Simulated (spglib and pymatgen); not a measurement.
## Cs2TlHgBr6: one structure

This cell was written in a non-standard basis with a shifted origin.

```cif
data_Br6Cs2HgTl
_chemical_formula_sum 'Br6 Cs2 Hg1 Tl1'
_space_group_name_H-M_alt 'P 1'
_space_group_IT_number 1
_cell_length_a 14.13171
_cell_length_b 8.15895
_cell_length_c 11.53849
_cell_angle_alpha 45.000
_cell_angle_beta 35.264
_cell_angle_gamma 73.221
loop_
_space_group_symop_operation_xyz
  'x, y, z'
loop_
_atom_site_label
_atom_site_type_symbol
_atom_site_fract_x
_atom_site_fract_y
_atom_site_fract_z
_atom_site_occupancy
Br1 Br 0.65760 0.24854 0.08918 1
Br2 Br 0.16620 0.75714 0.58058 1
Br3 Br 0.16620 0.24854 0.58058 1
Br4 Br 0.16620 0.75714 0.07198 1
Br5 Br 0.67480 0.26574 0.56338 1
Br6 Br 0.16620 0.26574 0.07198 1
Cs1 Cs 0.66620 0.75714 0.07628 1
Cs2 Cs 0.66620 0.75714 0.57628 1
Hg1 Hg 0.16620 0.75714 0.82628 1
Tl1 Tl 0.16620 0.75714 0.32628 1
```

### Question
Find the space group, the conventional cell and the occupied Wyckoff positions.

### Answer
Cubic, point group m-3m, Pearson symbol cF40; the primitive cell holds 10 atoms. Sites, in one of the equivalent choices of origin:

Space group Fm-3m (No. 225); a = 11.538 Å, b = 11.538 Å, c = 11.538 Å, α = 90.00°, β = 90.00°, γ = 90.00°

| atom | site | symmetry | x | y | z |
|---|---|---|---|---|---|
| Cs | 8c | -43m | 0.2500 | 0.2500 | 0.2500 |
| Tl | 4a | m-3m | 0.0000 | 0.0000 | 0.0000 |
| Hg | 4b | m-3m | 0.5000 | 0.5000 | 0.5000 |
| Br | 24e | 4m.m | 0.0000 | 0.0000 | 0.2543 |

The structure is the DFT-relaxed one (GGA, GGA+U or r2SCAN) of Materials Project entry mp-1112900. By spglib and pymatgen, symprec 0.01 Å.
